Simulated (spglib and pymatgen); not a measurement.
## Sc2Ti2O7: a form to analyse

```
CELL_PARAMETERS angstrom
      3.18513    -4.46101     0.00000
      3.18513     4.46101     0.00000
     -0.92352     0.00000     5.10052
ATOMIC_POSITIONS crystal
  Sc 0.31267 0.68733 0.00000
  Sc 0.68733 0.31267 0.00000
  Ti 0.25501 0.25501 0.39496
  Ti 0.74499 0.74499 0.60504
  O  0.40102 0.05614 0.19957
  O  0.59898 0.94386 0.80043
  O  0.94386 0.59898 0.80043
  O  0.05614 0.40102 0.19957
  O  0.43232 0.43232 0.73133
  O  0.56768 0.56768 0.26867
  O  0.00000 0.00000 0.50000
```

Task: Write the same structure as an XYZ file.

Result: 
```xyz
11
Lattice="3.1851 -4.4610 0.0000 3.1851 4.4610 0.0000 -0.9235 0.0000 5.1005" Properties=species:S:1:pos:R:3 pbc="T T T"
Sc     3.1851     1.6714     0.0000
Sc     3.1851    -1.6714     0.0000
Ti     1.2597     0.0000     2.0145
Ti     4.1870     0.0000     3.0860
O      1.2718    -1.5385     1.0179
O      4.1749     1.5385     4.0826
O      4.1749    -1.5385     4.0826
O      1.2718     1.5385     1.0179
O      2.0786     0.0000     3.7302
O      3.3681     0.0000     1.3704
O     -0.4618     0.0000     2.5503
```

The structure is the DFT-relaxed one (GGA, GGA+U or r2SCAN) of Materials Project entry mp-753802. Analysis: spglib and pymatgen, 0.01 Å.
